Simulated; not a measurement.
The lowest singlet and triplet of H4Si2 (SMILES [SiH2]=[SiH2]); geometries from B3LYP-D3(BJ)/def2-TZVP, each state relaxed from the structure named, with no frequency check.
Singlet (charge 0, multiplicity 1):
```xyz
6

Si    -1.06325    -0.03369     0.18322
Si     1.06325     0.03369    -0.18322
H     -1.87856     1.17244    -0.07377
H     -1.80227    -1.28606    -0.08306
H      1.87856    -1.17244     0.07377
H      1.80227     1.28606     0.08306
```

A positive gap puts the triplet lower; no zero-point energy. R- takes a restricted singlet. U- takes an unrestricted singlet (broken symmetry where lower, unprojected). The triplet is unrestricted in single-reference levels. Active spaces average the two states.

Correlated levels freeze the cores.

The values were computed with Gaussian orbitals.

```tsv
level	gap E(singlet) − E(triplet), vertical, at the singlet's geometry (eV)
U-SVWN5/def2-TZVPP	-1.887
R-r2SCAN/def2-TZVPP	-1.442
U-BHLYP/def2-TZVPP	-1.514
U-SCS-MP2/cc-pV(D+d)Z (spin-contaminated)	(withheld)
R-CCSD/cc-pV(D+d)Z	-1.624
R-CCSD/cc-pV(T+d)Z	-1.623
SC-NEVPT2 on SA-CASSCF(2,2)/cc-pV(T+d)Z	(withheld)
FIC-NEVPT4(SD) on SA-CASSCF(2,2)/cc-pV(D+d)Z	-1.719
FIC-MRCISD+Q on SA-CASSCF(2,2)/cc-pV(T+d)Z	-1.723
```

**Question.** What belongs in the gaps?

**Answer.** 
- U-SCS-MP2/cc-pV(D+d)Z (spin-contaminated), gap E(singlet) − E(triplet), vertical, at the singlet's geometry (eV): -1.352
- SC-NEVPT2 on SA-CASSCF(2,2)/cc-pV(T+d)Z, gap E(singlet) − E(triplet), vertical, at the singlet's geometry (eV): -1.772

Doubts at one or more of the structures used: a restricted determinant that unrestricted orbitals would lower (R-CCSD/cc-pV(D+d)Z, R-CCSD/cc-pV(T+d)Z).
